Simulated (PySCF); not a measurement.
Gas-phase reaction: 2 C3H5 (allyl) + 2 C3H4 (propyne) ⇌ 3 C4H6 (butadiene)

Energies from PySCF (xtb for GFN2), thermal terms from the rigid-rotor harmonic-oscillator model, ideal gas at 1 bar. 'Table' is the NASA 1993 thermochemical table (part measured, part estimated). S°(298 K) at PBE0/def2-TZVP differs from the NASA 1993 table for C3H5 (allyl) (-17 J/mol/K); whether the harmonic model or the table's entry is off was not settled. † marks an energy on the PBE0/def2-TZVP geometry and frequencies; other levels use their own. 6-31G* has spherical d functions here. Open shells (unrestricted): C3H5 (allyl) (multiplicity 2); the rest are closed-shell singlets. GFN2 has no spin-polarisation term. B3LYP is the form with VWN-RPA correlation. The harmonic model lacks anharmonicity and excited electronic states, which grow with temperature; levels with a mode under 35 cm⁻¹ are left out. Internal rotation in C4H6 (butadiene) is treated as a harmonic vibration of one conformer, which makes the entropy rough. The table's entry may be an old estimate for C3H5 (allyl) (not checked at source). Warning, spin contamination: C3H5 (allyl) (HF/6-31G*, HF/def2-TZVP†).

ΔH° and ΔS° at 298 K: table -377 kJ, -210 J/K; B3LYP/6-31G* -367 kJ, -182 J/K; GFN2-xTB -382 kJ, -179 J/K; HF/6-31G* -214 kJ, -178 J/K; HF/def2-TZVP† -221 kJ, -179 J/K.

Problem. With the heat capacities included, give log10 K at 1200, 1600, 1800, 2000, 2500 K for each.

Solution. 
```csv
T (K),table,B3LYP/6-31G*,GFN2-xTB,HF/6-31G*,HF/def2-TZVP†
1200,5.9,6.2,7.1,-0.5,0.0
1600,2.0,2.2,3.0,-2.8,-2.4
1800,0.8,0.9,1.7,-3.6,-3.1
2000,-0.2,-0.1,0.6,-4.2,-3.8
2500,-1.9,-2.0,-1.3,-5.3,-4.8
```
Ten kJ in ΔG° is worth 0.44 decades in K at 1200 K and 0.21 at 2500 K. Holding ΔH° and ΔS° at their 298 K values would give -3.1 (table), -1.8 (B3LYP/6-31G*), -1.4 (GFN2-xTB) at 2500 K.
